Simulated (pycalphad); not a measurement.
Source of the numbers: pycalphad with the COST 507 light-alloy database (1999); pressure 1 atm. The data set is of 1999 and partly superseded. Phase fractions are per mole of atoms.

Question: Compare equilibrium and Scheil-Gulliver solidification of Ti-20.1Mn (at.%).

Answer: Both start at the liquidus, 1403 °C. In full equilibrium the last liquid goes at 1263 °C (range 140 K), and at 1227 °C the alloy holds bcc. With no diffusion in the solid (Scheil-Gulliver, steps of 4 K) the liquid lasts to an invariant point at 1182 °C (range 221 K), where the last 0.16 of it freezes; the solid then holds bcc 0.94, BETA_TIMN 0.06.

| last step ahead of the change, T (°C) | liquid left there | liquid composition there (at.%) | solids forming below it |
|---|---|---|---|
| 1403 | 1.00 | 20.1 Mn | bcc |
| 1182 | 0.16 | 38.0 Mn | bcc + BETA_TIMN |
Solids once formed stay as they are in this model, so peritectic reactions do not proceed; the changes are located to one step.
